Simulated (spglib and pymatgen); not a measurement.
Ho₅In₃: one structure

```cif
data_Ho20In12
_chemical_formula_sum 'Ho20 In12'
_space_group_name_H-M_alt 'I4/mcm'
_space_group_IT_number 140
_space_group_name_Hall '-I 4 2c'
_cell_length_a 12.13766
_cell_length_b 12.13766
_cell_length_c 6.12520
_cell_angle_alpha 90.000
_cell_angle_beta 90.000
_cell_angle_gamma 90.000
loop_
_atom_site_label
_atom_site_type_symbol
_atom_site_symmetry_multiplicity
_atom_site_Wyckoff_symbol
_atom_site_fract_x
_atom_site_fract_y
_atom_site_fract_z
_atom_site_occupancy
Ho1 Ho 16 k 0.08087 0.21869 0.00000 1
Ho2 Ho 4 b 0.00000 0.50000 0.25000 1
In1 In 8 h 0.33743 0.16257 0.00000 1
In2 In 4 a 0.00000 0.00000 0.25000 1
```

Task: Which lines does a powder of this crystal give with Cu Kα radiation (λ = 1.54184 Å)?

Result: Simulated powder pattern, Cu Kα, λ = 1.54184 Å (kinematic, ideal powder, no thermal factors, no anomalous dispersion; the 30 strongest lines at most, above 1 %, up to 2θ = 90°):

| 2θ (°) | d (Å) | I/Imax (%) | hkl |
|---|---|---|---|
| 29.16 | 3.063 | 21 | (002) |
| 29.44 | 3.034 | 5.9 | (400) |
| 30.30 | 2.950 | 58 | (321) |
| 31.27 | 2.861 | 8.5 | (330) |
| 32.75 | 2.734 | 46 | (202) |
| 33.00 | 2.714 | 61 | (420) |
| 33.78 | 2.653 | 100 | (411) |
| 36.03 | 2.493 | 41 | (222) |
| 41.91 | 2.156 | 9.6 | (402) |
| 42.75 | 2.115 | 12 | (521) |
| 47.37 | 1.919 | 11 | (620) |
| 52.04 | 1.757 | 7.8 | (442) |
| 52.41 | 1.746 | 13 | (323) |
| 52.75 | 1.735 | 9.6 | (631) |
| 53.21 | 1.722 | 8.0 | (532) |
| 53.37 | 1.717 | 16 | (710)+(550) |
| 54.35 | 1.688 | 11 | (602) |
| 54.71 | 1.678 | 25 | (413) |
| 60.46 | 1.531 | 10 | (004) |
| 61.97 | 1.497 | 13 | (712)+(552) |
| 63.02 | 1.475 | 18 | (642) |
| 63.17 | 1.472 | 6.4 | (820) |
| 65.22 | 1.430 | 6.6 | (660) |
| 66.09 | 1.414 | 5.6 | (732) |
| 67.71 | 1.384 | 12 | (831) |
| 69.09 | 1.360 | 6.0 | (802) |
| 70.63 | 1.334 | 13 | (424) |
| 82.77 | 1.166 | 7.0 | (833) |
| 84.85 | 1.143 | 8.6 | (714)+(554) |
| 85.94 | 1.131 | 7.1 | (415) |

The structure is the DFT-relaxed one (GGA, GGA+U or r2SCAN) of Materials Project entry mp-1189750. (spglib and pymatgen; tolerance 0.01 Å.)
